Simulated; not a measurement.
**1T-SbTeCl monolayer in a perpendicular field**

What dipole does a perpendicular field induce in the 1T-SbTeCl monolayer, and does the gap follow? A positive field points along +c.

Main program and level: unnamed code; plane-wave DFT, PBE-D3(BJ), built-in PAW.

**1. The structure**

The cell holds 3 atoms: 1 Cl, 1 Sb and 1 Te. Its edges and angles: a = 4.120 Å, b = 4.120 Å, c = 36.779 Å, α = 90.0°, β = 90.0°, γ = 120.0°. Vacuum lies along c.

**2. Relaxing the slab**

The starting cell is a guess, so the in-plane lattice and the atoms are relaxed first, with the slab cut off from its images along the normal.

The input, input.yaml:

```yaml
crystal:
  lattice:
    - [4.12, 0.0, 0.0]
    - [-2.06, 3.5680246636, 0.0]
    - [0.0, 0.0, 36.778935238]
  atoms:
    - { symbol: Cl, position: [0.6666666667, 0.3333333333, 0.4608616288] }
    - { symbol: Sb, position: [0.0, 0.0, 0.4931253146] }
    - { symbol: Te, position: [0.3333333333, 0.6666666667, 0.5391383712] }
  periodic: [true, true, false]
kpoints:
  mp_grid: { grid: [12, 12, 1] }
hamiltonian:
  xc: pbe
  dispersion: d3bj
scf:
  occupations: { method: fermi_dirac, width: 0.05 }
  convergence: { dr2_threshold: 1.0e-09 }
relax:
  f_tol: 0.004
  max_steps: 90
  cell: {}
output:
  write_potential: true
  write_density: true
  volumetric_format: npy
```

Launch:

```console
dft run input.yaml --threads 2 --pin off --max-ram 3072MiB --backend cpu --events-out ev --progress --plain --runs-dir out
```

Numbers of over 12 decimals in the logs are rounded to 6 here.

Log:

```text
Warning: relax.cell: scf.convergence.dr2_threshold = 1e-9 eV is looser than the 1.80867833272e-10 eV advised for a relaxation that steers and ends on the stress (1e-10 eV for each atom of the cell: 3, times the square of relax.cell.stress_2d_tol = 0.05 N/m over 12.9 Å (the atoms' height at the walk's start and 5 Å past either face), 3.882e-2 GPa, over a crystal's default 0.05). What an SCF threshold leaves in a stress goes as its square root, and in the free energy as the threshold itself, and one threshold admits the most on a small cell: [figures from the program's tests cut] Set scf.convergence.dr2_threshold to 1.80867833272e-10 eV or tighter. [rest of the remark cut]
Engine: dft, x86_64-unknown-linux-gnu
Pseudopotentials: kind: paw
Pseudopotential: Cl, paw, valence charge 7, recommended cutoff 420 eV (normal), Cl.paw
Pseudopotential: Sb, paw, valence charge 15, recommended cutoff 420 eV (normal), Sb.paw
Pseudopotential: Te, paw, valence charge 16, recommended cutoff 420 eV (normal), Te.paw
Functional definition: PBE
  parameter kappa = 0.804
  parameter beta = 0.066725
  exchange = pbe_x(kappa = kappa, mu = beta*pi^2/3)
  correlation = pbe_c(beta = beta)
Crystal: 3 atoms, lattice volume = 540.660 Å³
Basis set: ecut = 420 eV, 10443 PW (Γ), exchange–correlation on 60×60×500 points (8 copies of the dense FFT grid, shifted against one another)
Bands: 23, of which v1, the nominal top of the filled ones, is band 19 counted from 1 (18 counted from 0)
Symmetry: 6 space group operations
Space group: P3m1 (ITA 156), of the structure as read, at distance tolerance 8.1e-5 Å
k-points: 19 of 144 (time reversal used)
Non-local potential: Cl, projectors of the file, l = 0: 2, l = 1: 2, l = 2: 2
Non-local potential: Sb, projectors of the file, l = 0: 2, l = 1: 2, l = 2: 2, l = 3: 2
Non-local potential: Te, projectors of the file, l = 0: 2, l = 1: 2, l = 2: 2, l = 3: 2
PAW form: soft (Blöchl's): semilocal exchange-correlation on the pseudo side does not see the compensation charge
PAW one-centre angular grid: Cl, 110 points (default); XC on 64 Gauss nodes
PAW one-centre angular grid: Sb, 590 points (default); XC on 64 Gauss nodes
PAW one-centre angular grid: Te, 590 points (default); XC on 64 Gauss nodes
Initial density: superposition of atomic densities (neutral atoms: chi_scale 0, normalization atom), corrected by the library's trained network
Initial wavefunctions: pseudopotential atomic-orbital guess
Functional: x = pbe(κ = 0.804, μ = 0.219515), c = pbe(β = 0.066725)
SCF iter   1: F=—  HF=-14545.638204 eV  |F-HF|=—  |Δ(HF+E_count)|=         —  Δρ=1.14e-3  dr2=9.09e-2  ethr=1.77e-3  ⟨swp⟩=17.1  Hψ=3637  notcnv=0
preconditioner: auto → Resta (q_TF=auto, 1.753 Å⁻¹)  ε∞=1.5  [insulator: Δε(μ)=1.522 eV  Ē_g=9.466 eV  σ=0.050 eV  W_gap=1.00  n_scr=20 (ndim 8)  ℏωp=6.8 eV  f_vac=0.814  D(μ)=0.00/eV (n_scr^D=0)  ε∞_Penn≈1.5  vacuum switching on, ρ_ref=6.5e-3 e/Å³]
SCF iter   2: F=—  HF=-14545.674516 eV  |F-HF|=—  |Δ(HF+E_count)|=   3.63e-2  Δρ=2.78e-3  dr2=5.00e-1  ethr=2.39e-4  ⟨swp⟩=5.7  Hψ=1335  notcnv=0  recentre
SCF iter   3: F=—  HF=-14545.629788 eV  |F-HF|=—  |Δ(HF+E_count)|=   4.47e-2  Δρ=6.35e-4  dr2=1.40e-2  ethr=2.39e-4  ⟨swp⟩=5.1  Hψ=1001  notcnv=0
SCF iter   4: F=—  HF=-14545.628622 eV  |F-HF|=—  |Δ(HF+E_count)|=   1.17e-3  Δρ=1.96e-4  dr2=3.70e-4  ethr=3.68e-5  ⟨swp⟩=3.3  Hψ=778  notcnv=0  defer=2
SCF iter   5: F=—  HF=-14545.628759 eV  |F-HF|=—  |Δ(HF+E_count)|=   1.37e-4  Δρ=9.26e-5  dr2=4.10e-5  ethr=9.73e-7  ⟨swp⟩=3.6  Hψ=892  notcnv=0  defer=1
SCF iter   6: F=—  HF=-14545.628841 eV  |F-HF|=—  |Δ(HF+E_count)|=   8.23e-5  Δρ=2.68e-5  dr2=6.00e-6  ethr=1.08e-7  ⟨swp⟩=3.1  Hψ=934  notcnv=0
SCF iter   7: F=—  HF=-14545.628847 eV  |F-HF|=—  |Δ(HF+E_count)|=   5.84e-6  Δρ=9.90e-6  dr2=6.09e-7  ethr=1.58e-8  ⟨swp⟩=3.3  Hψ=724  notcnv=0
SCF iter   8: F=—  HF=-14545.628838 eV  |F-HF|=—  |Δ(HF+E_count)|=   9.21e-6  Δρ=1.33e-6  dr2=9.27e-9  ethr=1.60e-9  ⟨swp⟩=3.6  Hψ=954  notcnv=0
SCF iter   9: F=-14545.628838 eV  HF=-14545.628838 eV  |F-HF|=2.82e-9  |Δ(HF+E_count)|=   1.62e-8  Δρ=2.64e-7  dr2=4.01e-10  ethr=2.63e-12  ⟨swp⟩=13.1  Hψ=3498  notcnv=0
SCF 1 converged in 9 iterations: F = -14545.628838 eV  dr2 = 4.01e-10
  greatest PAW one-centre occupation: 0.998 electrons in one spin orbital (limit 2), on the Te atom at site 2 (counted from 0), in its partial waves of l = 2
relax step   1: F+E_penalty+E_count = -14545.62883795 eV  Δ(F+E_penalty+E_count) = +0.000e0 eV  max|allowed force component| = 1.837e0 eV/Å  Δτ_max = 0.0000 Å  P = +4.203 N/m  Ω = 540.660 Å³  fix = [c, alpha, beta]  reactions: c +0.000 N/m  (9 SCF iters, accepted)
Crystal: 3 atoms, lattice volume = 547.101 Å³
Basis set: ecut = 420 eV, 10515 PW (Γ), exchange–correlation on 60×60×500 points (8 copies of the dense FFT grid, shifted against one another)
Initial density: handed on by an earlier stage of this run
Initial wavefunctions: those handed on with the density
iter 1 solved again at ethr=8.74e-4 eV; its pass at ethr=3.10e-3 eV (dr2=3.32e-1 eV) is discarded
SCF iter   1: F=—  HF=-14546.045457 eV  |F-HF|=—  |Δ(HF+E_count)|=         —  Δρ=2.69e-3  dr2=3.66e-1  ethr=8.74e-4  ⟨swp⟩=2.0  Hψ=3123  notcnv=0
eigensolver tolerance schedule calibrated: the retry pair's looser diagonalisation under-reported the residual by θ = 0.09 (0.17/decade); ethr = c·dr2/N_el runs at the constant in force after the calibration composes with the one it found (an armed cap, an earlier calibration), c = 3.5e-2
preconditioner: auto → Resta (q_TF=auto, 1.749 Å⁻¹)  ε∞=1.5  [insulator: Δε(μ)=1.672 eV  Ē_g=9.126 eV  σ=0.050 eV  W_gap=1.00  n_scr=20 (ndim 8)  ℏωp=6.7 eV  f_vac=0.809  D(μ)=0.00/eV (n_scr^D=0)  ε∞_Penn≈1.5  vacuum switching on, ρ_ref=6.0e-3 e/Å³]
SCF iter   2: F=—  HF=-14546.190703 eV  |F-HF|=—  |Δ(HF+E_count)|=   1.45e-1  Δρ=5.93e-3  dr2=2.14e0  ethr=3.34e-4  ⟨swp⟩=6.1  Hψ=1344  notcnv=0  recentre
SCF iter   3: F=—  HF=-14546.003468 eV  |F-HF|=—  |Δ(HF+E_count)|=   1.87e-1  Δρ=1.39e-3  dr2=4.70e-2  ethr=3.34e-4  ⟨swp⟩=5.9  Hψ=1302  notcnv=0
SCF iter   4: F=—  HF=-14545.997606 eV  |F-HF|=—  |Δ(HF+E_count)|=   5.86e-3  Δρ=5.42e-4  dr2=9.32e-4  ethr=4.29e-5  ⟨swp⟩=2.8  Hψ=684  notcnv=0
SCF iter   5: F=—  HF=-14545.997734 eV  |F-HF|=—  |Δ(HF+E_count)|=   1.28e-4  Δρ=1.34e-4  dr2=1.22e-4  ethr=8.51e-7  ⟨swp⟩=3.2  Hψ=955  notcnv=0
SCF iter   6: F=—  HF=-14545.997733 eV  |F-HF|=—  |Δ(HF+E_count)|=   7.26e-7  Δρ=5.87e-5  dr2=1.31e-5  ethr=1.12e-7  ⟨swp⟩=2.8  Hψ=864  notcnv=0
[...]
Crystal: 3 atoms, lattice volume = 543.371 Å³
iter 1 solved again at ethr=9.38e-5 eV; its pass at ethr=3.10e-3 eV (dr2=3.56e-2 eV) is discarded
SCF iter   1: F=—  HF=-14546.043235 eV  |F-HF|=—  |Δ(HF+E_count)|=         —  Δρ=1.29e-3  dr2=3.97e-2  ethr=9.38e-5  ⟨swp⟩=2.1  Hψ=2956  notcnv=0
preconditioner: auto → Resta (q_TF=auto, 1.751 Å⁻¹)  ε∞=1.6  [insulator: Δε(μ)=1.767 eV  Ē_g=8.828 eV  σ=0.050 eV  W_gap=1.00  n_scr=20 (ndim 8)  ℏωp=6.8 eV  f_vac=0.803  D(μ)=0.00/eV (n_scr^D=0)  ε∞_Penn≈1.6  vacuum switching on, ρ_ref=5.7e-3 e/Å³]
SCF iter   2: F=—  HF=-14546.053220 eV  |F-HF|=—  |Δ(HF+E_count)|=   9.98e-3  Δρ=1.84e-3  dr2=1.88e-1  ethr=9.38e-5  ⟨swp⟩=3.8  Hψ=742  notcnv=0  recentre
SCF iter   3: F=—  HF=-14546.039040 eV  |F-HF|=—  |Δ(HF+E_count)|=   1.42e-2  Δρ=8.05e-4  dr2=1.52e-2  ethr=9.38e-5  ⟨swp⟩=4.2  Hψ=852  notcnv=0
SCF iter   4: F=—  HF=-14546.037197 eV  |F-HF|=—  |Δ(HF+E_count)|=   1.84e-3  Δρ=3.44e-4  dr2=5.51e-4  ethr=3.99e-5  ⟨swp⟩=2.4  Hψ=655  notcnv=0
SCF iter   5: F=—  HF=-14546.037143 eV  |F-HF|=—  |Δ(HF+E_count)|=   5.39e-5  Δρ=1.28e-4  dr2=1.60e-4  ethr=1.45e-6  ⟨swp⟩=3.0  Hψ=729  notcnv=0
SCF iter   6: F=—  HF=-14546.037112 eV  |F-HF|=—  |Δ(HF+E_count)|=   3.10e-5  Δρ=4.65e-5  dr2=1.12e-5  ethr=4.22e-7  ⟨swp⟩=2.7  Hψ=615  notcnv=0
SCF iter   7: F=—  HF=-14546.037100 eV  |F-HF|=—  |Δ(HF+E_count)|=   1.21e-5  Δρ=8.89e-6  dr2=7.60e-7  ethr=2.95e-8  ⟨swp⟩=3.0  Hψ=727  notcnv=0
SCF iter   8: F=—  HF=-14546.037086 eV  |F-HF|=—  |Δ(HF+E_count)|=   1.37e-5  Δρ=1.94e-6  dr2=3.57e-8  ethr=2.00e-9  ⟨swp⟩=3.5  Hψ=1019  notcnv=0
SCF iter   9: F=—  HF=-14546.037086 eV  |F-HF|=—  |Δ(HF+E_count)|=   1.07e-8  Δρ=6.12e-7  dr2=1.88e-9  ethr=9.39e-11  ⟨swp⟩=3.2  Hψ=909  notcnv=0
SCF iter  10: F=-14546.037086 eV  HF=-14546.037086 eV  |F-HF|=3.64e-12  |Δ(HF+E_count)|=   2.91e-9  Δρ=1.67e-7  dr2=2.39e-10  ethr=2.63e-12  ⟨swp⟩=11.2  Hψ=3081  notcnv=0
SCF 3 converged in 10 iterations: F = -14546.037086 eV  dr2 = 2.39e-10
relax step   3: F+E_penalty+E_count = -14546.03708637 eV  Δ(F+E_penalty+E_count) = -3.934e-2 eV  max|allowed force component| = 1.592e-1 eV/Å  Δτ_max = 0.1023 Å  P = +0.020 N/m  Ω = 543.371 Å³  energy of the carried Pulay correction = -6.642e-5 eV  fix = [c, alpha, beta]  reactions: c +0.000 N/m  (10 SCF iters, accepted)
[...]
relax step   4: F+E_penalty+E_count = -14546.03825388 eV  Δ(F+E_penalty+E_count) = -1.168e-3 eV  max|allowed force component| = 1.324e-3 eV/Å  Δτ_max = 0.0092 Å  P = +0.006 N/m  Ω = 544.563 Å³  energy of the carried Pulay correction = -9.551e-5 eV  fix = [c, alpha, beta]  reactions: c +0.000 N/m  (8 SCF iters, accepted)
Initial wavefunctions: pseudopotential atomic-orbital guess (no wavefunctions were taken with the density)
iter 1 solved again at ethr=2.83e-6 eV; its pass at ethr=3.10e-3 eV (dr2=1.08e-3 eV) is discarded
SCF iter   1: F=—  HF=-14546.037328 eV  |F-HF|=—  |Δ(HF+E_count)|=         —  Δρ=2.99e-5  dr2=1.09e-7  ethr=2.83e-6  ⟨swp⟩=4.9  Hψ=4976  notcnv=0
eigensolver tolerance schedule: the retry pair's looser diagonalisation over-reported the residual by 9842.24 of it (diagonalisation noise at an unbounded share of the residual, at the tolerance the schedule requests for it); recorded, not acted on — ethr = c·dr2/N_el stays at c = 1.0e-1
preconditioner: auto → Resta (q_TF=auto, 1.751 Å⁻¹)  ε∞=1.6  [insulator: Δε(μ)=1.701 eV  Ē_g=8.773 eV  σ=0.050 eV  W_gap=1.00  n_scr=20 (ndim 8)  ℏωp=6.8 eV  f_vac=0.804  D(μ)=0.00/eV (n_scr^D=0)  ε∞_Penn≈1.6  vacuum switching on, ρ_ref=5.6e-3 e/Å³]
SCF iter   2: F=—  HF=-14546.037942 eV  |F-HF|=—  |Δ(HF+E_count)|=   6.14e-4  Δρ=1.49e-5  dr2=2.99e-8  ethr=2.88e-10  ⟨swp⟩=4.8  Hψ=1416  notcnv=0
SCF iter   3: F=—  HF=-14546.038313 eV  |F-HF|=—  |Δ(HF+E_count)|=   3.71e-4  Δρ=2.63e-6  dr2=1.35e-7  ethr=7.86e-11  ⟨swp⟩=4.2  Hψ=1015  notcnv=0  recentre
SCF iter   4: F=—  HF=-14546.038323 eV  |F-HF|=—  |Δ(HF+E_count)|=   9.69e-6  Δρ=1.74e-6  dr2=2.46e-8  ethr=7.86e-11  ⟨swp⟩=2.8  Hψ=713  notcnv=0
SCF iter   5: F=-14546.038342 eV  HF=-14546.038338 eV  |F-HF|=3.04e-6  |Δ(HF+E_count)|=   1.56e-5  Δρ=4.59e-7  dr2=3.90e-10  ethr=2.63e-12  ⟨swp⟩=16.1  Hψ=3907  notcnv=0
SCF 5 converged in 5 iterations: F = -14546.038342 eV  dr2 = 3.90e-10
relax step   5: F+E_penalty+E_count = -14546.03834151 eV  Δ(F+E_penalty+E_count) = -8.762e-5 eV  max|allowed force component| = 1.310e-3 eV/Å  Δτ_max = 0.0000 Å  P = +0.005 N/m  Ω = 544.563 Å³  fix = [c, alpha, beta]  reactions: c +0.000 N/m  stress off target by 4.79e-3 N/m on what of the cell is left free  SCF on the basis re-selected at this cell (its energy is not comparable with the rows above)  (5 SCF iters)
basis re-selected at this cell: Δ(F+E_penalty+E_count) = -8.762e-5 eV, ΔP = -0.002 N/m vs the last step (what re-selecting the basis moved, of the pressure what is left beyond the Pulay correction that the steps carried, after the strain that the cell walked since its last selection, with what the two solves' SCF thresholds leave and, on support functions, any second-order correction that the steps lacked; it is no m [...]
WARN: The output density's exchange-correlation potential varies sharply where the density is thin. Do not read a vacuum level from v_tot or v_xc, or from such a field of the output density. On a cell that repeats whose density bears no net charge and no dipole along the vacuum's axis use v_es (v_loc + v_h of the components); under efield.dipole_correction with no amplitude use v_es + v_field, which holds any externa [...]
SCF converged after 5 iterations
Free energy (F): -14546.038342 eV
Harris-Foulkes:  -14546.038338 eV  (|F-HF|=3.04e-6)
Internal energy: -14546.038341 eV  (E = F + TS)
E sigma→0 (E₀):  -14546.038342 eV
Fermi energy:    -5.166930 eV
--- Per-component energies (eV) ---
  E_band       = -967.484268
  E_kinetic    = 546.283001
  E_local      = -70624.249865  (includes V_loc(G=0)·N_el)
  E_nonlocal   = 78.938002
  E_hartree    = 35109.783745
  E_xc         = -369.106013
  E_vxc        = -321.142627  (∫ρ·V_xc dr)
  E_paw        = -9894.484481  (= ΣΔE_a)
  E_vpaw       = -866.883211  (= ΣTr[D̂ρ^β])
  E_aug_tail   = -0.000094  (compensation charges beyond the density's cutoff)
  E_ewald      = 30607.521048
  E_disp       = -0.723685  (pairwise vdW)
  E_smearing   = -0.000000  (= −TS)
  E_closure    = 0.000000  (closes the sum)
  Σ components = -14546.038342   (vs F -14546.038342, Δ=0.00e0)
--- Forces (eV/Å), atoms counted from 1 ---
  atom   1  Cl     0.00000000     0.00000000    -0.00032840
  atom   2  Sb    -0.00000000    -0.00000000    -0.00098190
  atom   3  Te     0.00000000    -0.00000000     0.00131049
  max |Σ_I F_I| component: 1.84e-7 eV/Å
--- 2D stress c σ (N/m, compression-positive) ---
        0.004789       0.000000       0.000000
        0.000000       0.004789      -0.000000
        0.000000      -0.000000       0.000000
  P = ½ c Tr σ = 0.0048 N/m
--- Band table (eV; the first three rows and the last of 19) ---
  k-point 0: bands = [... 15 lower, -8.0951, -6.5104, -6.4095, -6.4095, -4.3966, -3.5459, -3.5459, -1.0853]
  k-point 1: bands = [... 15 lower, -8.0959, -6.9761, -6.4847, -6.2488, -4.0256, -3.5466, -3.4275, -0.9978]
  k-point 2: bands = [... 15 lower, -8.2584, -7.5074, -6.6594, -6.1185, -3.9946, -3.1564, -2.9455, -0.7728]
  k-point 18: bands = [... 15 lower, -9.5890, -7.8440, -7.3651, -6.4173, -3.2846, -2.2205, -2.1999, 1.2324]
  the weakly bound empty levels are not read free of the cell's end (no_gap_told)
--- Relaxed structure (4 steps of the walk, 4 accepted, 1 SCFs on fresh bases) ---
  F+E_penalty+E_count = -14546.03834151 eV   max|allowed force component| = 1.310e-3 eV/Å   (the final SCF, on the basis selected at the relaxed cell)
  cell:  # Å, volume = 544.5628 Å³
    - [4.134844, 5.493264648435161e-19, 0]
    - [-2.067422, 3.580880, 0]
    - [0, 0, 36.778935238]
  atoms:
    - { symbol: Cl, position: [0.666667, 0.333333, 0.452734] }
    - { symbol: Sb, position: [3.158356247597665e-18, 0, 0.496312] }
    - { symbol: Te, position: [0.333333, 0.666667, 0.544079] }
```

Run time: 47 s. Hardware: 2 threads of Intel Xeon Platinum 8488C (Sapphire Rapids), shared host; peak memory 0.84 GiB; 92 s of CPU time.

The steps of the relaxation:

```csv
step,energy less that of the first step (eV),largest force component (eV/Å),volume (Å³)
1,0.0000,1.8365,540.66
2,-0.3689,0.5241,547.10
3,-0.4082,0.1592,543.37
4,-0.4094,0.0013,544.56
5*,-0.4095,0.0013,544.56
```

Relaxation steps marked * repeat the geometry before them on a plane-wave basis chosen anew for their cell, so energy and pressure can jump there.

Forces are held to the 6 operations that the run works with; a distortion that breaks them can't arise in this run.

```csv
cell as run,before,after,change
a (Å),4.120,4.135,+0.4 %
b (Å),4.120,4.135,+0.4 %
```

The atoms that moved most (Å, along periodic axes as changes of fractional coordinates times the final cell, across vacuum about the mean position):

```csv
atom,dx,dy,dz,length
Cl1,0.000,0.000,-0.299,0.299
Te3,0.000,0.000,0.182,0.182
Sb2,0.000,0.000,0.117,0.117
```

Final coordinates:

```
Cl Sb Te
1.0
     4.13484    0.00000    0.00000
    -2.06742    3.58088    0.00000
     0.00000    0.00000   36.77894
Cl Sb Te
1 1 1
Direct
  0.66667 0.33333 0.45273
  0.00000 0.00000 0.49631
  0.33333 0.66667 0.54408
```

The lattice constant a goes from 4.120 to 4.135 Å.

[end of part 1 of 2]

[Logs are printed without paths, hosts, clocks, repeated set-up lines and the standing remarks that a program may print on its own settings, such as how far it seeks lower states.]

[Hosts, paths, dates, database ids (printed as entryN), source tags and the programs' standing remarks are cut or masked in the printed files.]

[Maps of the electrostatic potential energy from the program leave out the sawtooth potential of an applied field or a dipole correction, so their vacuum need not be flat; planar profiles and work functions include it.]
